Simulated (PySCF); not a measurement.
Gas-phase reaction: GaI3 + 2 GaF3 → 3 GaI + 6 F

Energies from PySCF, thermal terms from the rigid-rotor harmonic-oscillator model, ideal gas at 1 bar. † marks an energy on the PBE0/def2-TZVP geometry and frequencies; other levels use their own. CCSD(T) freezes the core. Open shells (unrestricted): F (multiplicity 2); the rest are closed-shell singlets. Spin-orbit splitting is ignored; it lowers the true energy and changes the entropy of F. I: scalar-relativistic def2 core potential, no spin-orbit coupling. Ga: all electrons, no relativistic terms. CCSD(T) isn't extrapolated to the basis-set limit.

```json
[
 {"level": "CCSD(T)/def2-SVP†", "ΔH°(298 K), kJ": "2386"},
 {"level": "CCSD(T)/def2-TZVPP†", "ΔH°(298 K), kJ": "[?]"},
 {"level": "HF/def2-TZVP†", "ΔH°(298 K), kJ": "1716"},
 {"level": "M06-2X/def2-TZVP†", "ΔH°(298 K), kJ": "2541"},
 {"level": "PBE/def2-SVP", "ΔH°(298 K), kJ": "2563"},
 {"level": "PBE/def2-TZVP†", "ΔH°(298 K), kJ": "[?]"},
 {"level": "PBE0/def2-SVP†", "ΔH°(298 K), kJ": "2426"},
 {"level": "PBE0/def2-TZVP", "ΔH°(298 K), kJ": "[?]"},
 {"level": "r2SCAN/def2-TZVP†", "ΔH°(298 K), kJ": "2524"},
 {"level": "ωB97M-V/def2-TZVP†", "ΔH°(298 K), kJ": "2470"},
 {"level": "ωB97X-V/def2-TZVP†", "ΔH°(298 K), kJ": "[?]"}
]
```

Q: Some entries are withheld; supply them.

A: 
- CCSD(T)/def2-TZVPP†, ΔH°(298 K), kJ: 2496
- PBE/def2-TZVP†, ΔH°(298 K), kJ: 2529
- PBE0/def2-TZVP, ΔH°(298 K), kJ: 2423
- ωB97X-V/def2-TZVP†, ΔH°(298 K), kJ: 2523
